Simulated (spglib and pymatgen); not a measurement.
Space group P-62m (No. 189); a = b = 7.7875 Å, c = 3.8024 Å, α = β = 90.00°, γ = 120.00°

```tsv
atom	site	symmetry	x	y	z
Sc	3f	m2m	0.0000	0.2405	0.0000
Sc	3g	m2m	0.3912	0.3912	0.5000
Te	2c	-6..	0.3333	0.6667	0.0000
Rh	1b	-62m	0.0000	0.0000	0.5000
```

Question: List all atoms of the conventional cell.

Answer: 9 atoms, in fractional coordinates:

| atom | x | y | z |
|---|---|---|---|
| Sc | 0.0000 | 0.2405 | 0.0000 |
| Sc | 0.2405 | 0.0000 | 0.0000 |
| Sc | 0.7595 | 0.7595 | 0.0000 |
| Sc | 0.0000 | 0.6088 | 0.5000 |
| Sc | 0.3912 | 0.3912 | 0.5000 |
| Sc | 0.6088 | 0.0000 | 0.5000 |
| Te | 0.3333 | 0.6667 | 0.0000 |
| Te | 0.6667 | 0.3333 | 0.0000 |
| Rh | 0.0000 | 0.0000 | 0.5000 |

The structure is the DFT-relaxed one (GGA, GGA+U or r2SCAN) of Materials Project entry mp-31072. (spglib and pymatgen; tolerance 0.01 Å.)
